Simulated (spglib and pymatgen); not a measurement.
Na2H2Pd in I4/mmm

Space group I4/mmm (No. 139); a = b = 3.5258 Å, c = 11.2537 Å, α = β = γ = 90.00°

| atom | site | symmetry | x | y | z |
|---|---|---|---|---|---|
| Na | 4e | 4mm | 0.0000 | 0.0000 | 0.3597 |
| H | 4e | 4mm | 0.0000 | 0.0000 | 0.1499 |
| Pd | 2a | 4/mmm | 0.0000 | 0.0000 | 0.0000 |

Q: Generate every atomic position in the conventional cell.

A: 10 atoms, in fractional coordinates:

| atom | x | y | z |
|---|---|---|---|
| Na | 0.0000 | 0.0000 | 0.3597 |
| Na | 0.0000 | 0.0000 | 0.6403 |
| Na | 0.5000 | 0.5000 | 0.1403 |
| Na | 0.5000 | 0.5000 | 0.8597 |
| H | 0.0000 | 0.0000 | 0.1499 |
| H | 0.0000 | 0.0000 | 0.8501 |
| H | 0.5000 | 0.5000 | 0.3501 |
| H | 0.5000 | 0.5000 | 0.6499 |
| Pd | 0.0000 | 0.0000 | 0.0000 |
| Pd | 0.5000 | 0.5000 | 0.5000 |

Coordinates from mp-23954 of the Materials Project (computed, not measured). Worked out with spglib and pymatgen to 0.01 Å.
